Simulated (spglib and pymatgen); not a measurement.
Space group R3m, hexagonal axes (No. 160); a = 4.2991 Å, b = 4.2991 Å, c = 23.8344 Å, α = 90.00°, β = 90.00°, γ = 120.00°

```tsv
atom	site	symmetry	x	y	z
Na	3a	3m	0.0000	0.0000	0.9927
Cu	3a	3m	0.0000	0.0000	0.1394
Cu	3a	3m	0.0000	0.0000	0.8644
Cu	3a	3m	0.0000	0.0000	0.4584
Te	3a	3m	0.0000	0.0000	0.2453
Te	3a	3m	0.0000	0.0000	0.7484
```

All Te atoms are moved by 0.15 Å along [111], the rest is kept.

Q: Give the symmetry of the changed crystal and its independent sites.

A: Triclinic, point group 1 (order 1, from 6), Pearson symbol aP6. Sites in one of the equivalent settings:

Space group P1 (No. 1); a = 4.299 Å, b = 4.299 Å, c = 8.324 Å, α = 75.03°, β = 75.03°, γ = 60.00°

```csv
atom,site,symmetry,x,y,z
Na,1a,1,0.9927,0.9927,0.0220
Cu,1a,1,0.1394,0.1394,0.5819
Cu,1a,1,0.8644,0.8644,0.4067
Cu,1a,1,0.4584,0.4584,0.6248
Te,1a,1,0.2577,0.2453,0.2455
Te,1a,1,0.7608,0.7484,0.7363
```

The structure is the DFT-relaxed one (GGA, GGA+U or r2SCAN) of Materials Project entry mp-504928. Worked out with spglib and pymatgen to 0.01 Å.
